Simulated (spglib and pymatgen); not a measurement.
Film: CdI2, R3m, hexagonal axes (No. 160), a = b = 4.3509 Å, c = 93.1077 Å, α = β = 90.00°, γ = 120.00°.

Substrate: Pt, Fm-3m (No. 225), a = b = c = 3.9432 Å, α = β = γ = 90.00°; face (110).

Question: How well do low-index faces of CdI2 match Pt (110)? Give a small common cell within about 3 % in length and 1 % in angle.

Answer: This is not unique; one that fits is lattice matching after Zur and McGill, cells up to 250 Å², about 3 % in length and 1 % in angle, strain as put on the film; geometry alone, chemistry at the interface ignored.

| film face | film meshes | substrate meshes | area (Å²) | side 1 (Å) | side 2 (Å) | angle (°) | strain 1 (%) | strain 2 (%) |
|---|---|---|---|---|---|---|---|---|
| (001) | 13 | 20 | 219.9 | 15.77 | 16.02 | 60.5 | +0.5 | +2.1 |
| (100) | none | – | – | – | – | – | – | – |
| (110) | none | – | – | – | – | – | – | – |
| (012) | none | – | – | – | – | – | – | – |

Pt: Coordinates from mp-126 of the Materials Project (computed, not measured).

The structure is the DFT-relaxed one (GGA, GGA+U or r2SCAN) of Materials Project entry mp-574663. (spglib and pymatgen; tolerance 0.01 Å.)
